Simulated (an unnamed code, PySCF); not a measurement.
Process, species as SMILES: [CH2]CC(=O)O -> C[CH]C(=O)O
Structures are relaxed separately at B3LYP-D3(BJ)/def2-TZVP in the unnamed code, one conformer each, not searched for the lowest.

Property: isomerisation energy (enthalpy at 298 K, with B3LYP-D3(BJ) rigid-rotor harmonic-oscillator terms from PySCF), in kcal/mol. Correlated levels leave the core frozen unless marked. Open shells are spin-unrestricted. No spin-orbit coupling. Non-relativistic. Basis-set limits of correlation are two-point, X^-3; Hartree-Fock from the larger set. The bracket is a focal-point correction in the basis named.

```
level                                                     program  isomerisation energy (kcal/mol)
-------------------------------------------------  --------------  -------------------------------
BLYP-D3(BJ)/def2-TZVPD                            unnamed + dftd3                            -10.9
BLYP-D4/def2-TZVPD                                unnamed + dftd4                            -10.9
PBE0-D3(BJ)/def2-TZVP                             unnamed + dftd3                                ?
TPSSh-D4/def2-TZVPD                                 PySCF + dftd4                                ?
r2SCAN0/def2-TZVPD                                        unnamed                             -8.8
B2GP-PLYP-D3(BJ)/def2-TZVPD                       unnamed + dftd3                             -8.5
B2GP-PLYP/def2-TZVPD                                      unnamed                             -8.5
SCS-MP2/cc-pVDZ                                           unnamed                             -5.4
RI-MP2/CBS(cc-pVTZ,cc-pVQZ)+[CCSD(T)-MP2]/cc-pVTZ         unnamed                                ?
```

Task: Fill in the missing entries.

Result: 
- PBE0-D3(BJ)/def2-TZVP, isomerisation energy (kcal/mol): -9.3
- TPSSh-D4/def2-TZVPD, isomerisation energy (kcal/mol): -10.0
- RI-MP2/CBS(cc-pVTZ,cc-pVQZ)+[CCSD(T)-MP2]/cc-pVTZ, isomerisation energy (kcal/mol): -7.9
